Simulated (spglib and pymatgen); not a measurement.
Simulated powder pattern, Co Kα, λ = 1.79026 Å (kinematic, ideal powder, no thermal factors, no anomalous dispersion; the 14 strongest lines at most, above 1 %, up to 2θ = 90°):

```csv
2θ (°),I/Imax (%)
22.23,41
22.33,66
38.95,60
39.14,100
42.19,87
42.24,42
47.82,35
50.76,25
58.81,50
58.98,37
72.77,22
72.97,36
73.09,22
74.86,27
```

To which candidate does the pattern belong?
A. Sr4Ti3O10, I4/mmm (No. 139), a = b = 3.9107 Å, c = 28.1832 Å, α = β = γ = 90.00°
B. Ti3(BiO3)4, I4/mmm (No. 139), a = b = 3.8381 Å, c = 33.2418 Å, α = β = γ = 90.00°
C. BaTiO3, C222₁ (No. 20), a = 5.7768 Å, b = 9.9505 Å, c = 14.0190 Å, α = β = γ = 90.00°
D. NaTi2O4, Pnma (No. 62), a = 9.2444 Å, b = 2.9455 Å, c = 10.7385 Å, α = β = γ = 90.00°

D, NaTi2O4, Pnma (No. 62), a = 9.2444 Å, b = 2.9455 Å, c = 10.7385 Å, α = β = γ = 90.00°

Other candidates: Ti3(BiO3)4, DFT-relaxed, Materials Project mp-23335; BaTiO3, DFT-relaxed, Materials Project mp-558125; Sr4Ti3O10, DFT-relaxed, Materials Project mp-31213.

Coordinates from mp-29356 of the Materials Project (computed, not measured). Worked out with spglib and pymatgen to 0.01 Å.
